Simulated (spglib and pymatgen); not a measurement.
Space group Cmcm (No. 63); a = 4.387 Å, b = 17.123 Å, c = 11.610 Å, α = β = γ = 90.00°

```csv
atom,site,symmetry,x,y,z
Cs,4c,m2m,0.0000,0.7462,0.2500
Tm,4a,2/m..,0.0000,0.0000,0.0000
Zn,4c,m2m,0.0000,0.4619,0.2500
Te,8f,m..,0.0000,0.3817,0.0563
Te,4c,m2m,0.0000,0.0579,0.2500
```

Task: Generate every atomic position in the conventional cell.

Result: 24 atoms, in fractional coordinates:

```csv
atom,x,y,z
Cs,0.0000,0.2538,0.7500
Cs,0.0000,0.7462,0.2500
Cs,0.5000,0.2462,0.2500
Cs,0.5000,0.7538,0.7500
Tm,0.0000,0.0000,0.0000
Tm,0.0000,0.0000,0.5000
Tm,0.5000,0.5000,0.0000
Tm,0.5000,0.5000,0.5000
Zn,0.0000,0.4619,0.2500
Zn,0.0000,0.5381,0.7500
Zn,0.5000,0.0381,0.7500
Zn,0.5000,0.9619,0.2500
Te,0.0000,0.3817,0.0563
Te,0.0000,0.3817,0.4437
Te,0.0000,0.6183,0.5563
Te,0.0000,0.6183,0.9437
Te,0.5000,0.1183,0.5563
Te,0.5000,0.1183,0.9437
Te,0.5000,0.8817,0.0563
Te,0.5000,0.8817,0.4437
Te,0.0000,0.0579,0.2500
Te,0.0000,0.9421,0.7500
Te,0.5000,0.4421,0.7500
Te,0.5000,0.5579,0.2500
```

Structure: Materials Project mp-1103187, relaxed with DFT. Worked out with spglib and pymatgen to 0.01 Å.
